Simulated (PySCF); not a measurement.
HNa. Atoms are numbered in the order given.

```xyz
2

Na     0.0000     0.0000    -0.1569
H      0.0000     0.0000     1.7264
```

The structure is a stationary point at PBE0-D3(BJ)/def2-TZVPD.

All values below come from CAM-B3LYP/def2-TZVPD run with PySCF.

The molecule is in vacuum.

Computed frontier levels, gap, dipole moment and polarisability:
highest occupied level: -6.48 eV
lowest empty level: -0.83 eV
orbital gap: 5.65 eV
dipole moment: 6.24 D
quadrupole, principal values (traceless, Buckingham form, about the centre of nuclear charge): -6.67, 3.34, 3.34 D·Å
mean static polarisability: 39.0 bohr³ (5.78 Å³)
polarisability, principal values: 35.6, 35.6, 45.8 bohr³
